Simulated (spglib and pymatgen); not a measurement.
**TbCuPbSe3 structure problem**

This cell was written in a non-standard basis with a shifted origin.

```xyz
24
Lattice="-2.3210 0.0500 -3.3425 -5.8551 -8.0118 3.9460 -10.6641 9.0668 2.5855" Properties=species:S:1:pos:R:3 pbc="T T T"
Cu    -6.5478    -7.2576     3.6768
Cu   -11.7835    -2.5923     4.9046
Cu   -13.7736     5.2632     3.9264
Cu    -8.3452     0.8616     2.5687
Pb    -7.6105    -0.9196    -0.4456
Pb   -14.6415    -0.4906     4.4431
Pb   -13.2366     3.2115     1.0453
Pb    -9.6035    -5.4264     3.3485
Se    -6.3558     1.4391     1.1959
Se   -13.8665    -0.0721     1.4337
Se   -17.4747     0.8358     3.9527
Se   -14.0115     2.7929     4.0547
Se    -8.8051    -4.7682     0.3264
Se    -5.1908    -2.8118     0.3234
Se    -5.0030     0.2268    -2.2390
Se   -10.4034     1.8850     1.5357
Se    -8.4089    -1.5778     2.5765
Se   -11.7890     5.6266     2.5537
Se   -12.0232    -3.5342     2.5795
Se   -10.2340     5.1061    -1.0113
Tb    -6.0903    -5.4748     0.9082
Tb    -3.0246    -1.6182    -1.1629
Tb    -8.3343     3.2841     0.1199
Tb   -11.1237    -0.8712     1.9947
```

Question: Find the space group, the conventional cell and the occupied Wyckoff positions.

Answer: Orthorhombic, point group mmm, Pearson symbol oP24; the primitive cell holds 24 atoms. Sites, in one of the equivalent choices of origin:

Space group Pnma (No. 62); a = 10.6791 Å, b = 4.0697 Å, c = 13.6401 Å, α = β = γ = 90.00°

```json
[
 {"atom": "Tb", "site": "4c", "symmetry": ".m.", "x": "0.4863", "y": "0.2500", "z": "0.2583"},
 {"atom": "Cu", "site": "4c", "symmetry": ".m.", "x": "0.2418", "y": "0.7500", "z": "0.2806"},
 {"atom": "Pb", "site": "4c", "symmetry": ".m.", "x": "0.2249", "y": "0.2500", "z": "0.4959"},
 {"atom": "Se", "site": "4c", "symmetry": ".m.", "x": "0.0516", "y": "0.7500", "z": "0.3856"},
 {"atom": "Se", "site": "4c", "symmetry": ".m.", "x": "0.0833", "y": "0.2500", "z": "0.8957"},
 {"atom": "Se", "site": "4c", "symmetry": ".m.", "x": "0.2398", "y": "0.2500", "z": "0.1716"}
]
```

The structure is the DFT-relaxed one (GGA, GGA+U or r2SCAN) of Materials Project entry mp-601286. By spglib and pymatgen, symprec 0.01 Å.
